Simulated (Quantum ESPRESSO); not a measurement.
Cs2RbLaCl6 (changed cell): field gradients at the nuclei

```
CELL_PARAMETERS angstrom
      0.00000     5.98740     5.80955
      5.98740     0.00000     5.80955
      5.98740     5.98740     0.00000
ATOMIC_POSITIONS crystal
  Cs 0.75000 0.75000 0.75000
  Cs 0.25000 0.25000 0.25000
  Rb 0.50000 0.50000 0.50000
  La 0.00000 0.00000 0.00000
  Cl 0.76669 0.23331 0.23331
  Cl 0.23331 0.76669 0.76669
  Cl 0.23331 0.76669 0.23331
  Cl 0.76669 0.23331 0.76669
  Cl 0.23670 0.23670 0.76330
  Cl 0.76330 0.76330 0.23670
```
The cell was made here from a computed Materials Project entry: strained by -2 % along the cube axis and by +1 % across it, atoms relaxed (PBE without dispersion, pw.x of a modified build of Quantum ESPRESSO, symmetry kept). The parent is Cs2RbLaCl6 in Fm-3m; whether this form has been observed was not checked. Stability against distortions was not tested. The run has no spin polarisation.

Computed: field gradients by a PBE PAW density (pw.x of Quantum ESPRESSO, JTH datasets) with the all-electron reconstruction of Petrilli and co-workers, 30 Ha, k-mesh 4×4×4 through Γ.

| site | site symmetry | Vzz (10²¹ V/m²) | η_Q | ∣C_Q∣ (MHz) |
|---|---|---|---|---|
| Cs (atoms 1, 2) | -4m2 | under 0.2 | – | under 0.016 (¹³³Cs) |
| Rb (atom 3) | 4/mmm | -2.03 | 0.00 | 13.5 (⁸⁵Rb) |
| La (atom 4) | 4/mmm | -3.01 | 0.00 | 14.6 (¹³⁹La) |
| Cl1 (atoms 5, 6, 7, 8) | m2m | 1.37 | 0.25 | 2.71 (³⁵Cl) |
| Cl2 (atoms 9, 10) | 4mm | 0.79 | 0.00 | 1.56 (³⁵Cl) |

Quadrupole moments taken as inputs (sizes, barn, from the tables of PySCF and pymatgen): ¹³³Cs 0.00343, ⁸⁵Rb 0.276, ¹³⁹La 0.2, ³⁵Cl 0.0817.

Principal values are ordered |Vxx| ≤ |Vyy| ≤ |Vzz|, η = (Vxx − Vyy)/Vzz, and C_Q = eQVzz/h is given by its size. Cores are frozen. Against all-electron runs on small test molecules, this scheme's |Vzz| missed by −3 to −9 % on Cl. Rb, La had no test against all-electron runs. Spin–orbit coupling is left out, a limit on La.
